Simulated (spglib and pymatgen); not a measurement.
**MnAl₁₂: a form to analyse**

The cell below is in an arbitrary setting: basis, origin, orientation and order of atoms are not standard.

```
CELL_PARAMETERS angstrom
    -11.02772    -0.23824    -5.39374
     -8.12780     5.29397    -3.94414
     -4.66937    -1.02565    -5.65392
ATOMIC_POSITIONS crystal
  Al 0.45183 0.72690 0.61825
  Al 0.19255 0.35654 0.87753
  Al 0.21243 0.66142 0.34771
  Al 0.43195 0.05166 0.12819
  Al 0.43195 0.42202 0.75783
  Al 0.21243 0.03178 0.97735
  Al 0.45183 0.72690 0.22801
  Al 0.82219 0.84660 0.06271
  Al 0.82219 0.23684 0.67247
  Al 0.82219 0.84660 0.43307
  Al 0.82219 0.23684 0.04283
  Al 0.19255 0.35654 0.48729
  Mn 0.82219 0.54172 0.55277
```

Question: What is the symmetry of this crystal? Give space group, standard cell and sites.

Answer: Cubic, point group m-3, Pearson symbol cI26; the primitive cell holds 13 atoms. Sites, in one of the equivalent choices of origin:

Space group Im-3 (No. 204); a = b = c = 7.404 Å, α = β = γ = 90.00°

| atom | site | symmetry | x | y | z |
|---|---|---|---|---|---|
| Mn | 2a | m-3. | 0.0000 | 0.0000 | 0.0000 |
| Al | 24g | m.. | 0.0000 | 0.3049 | 0.1852 |

Structure: Materials Project mp-1104165, relaxed with DFT. By spglib and pymatgen, symprec 0.01 Å.
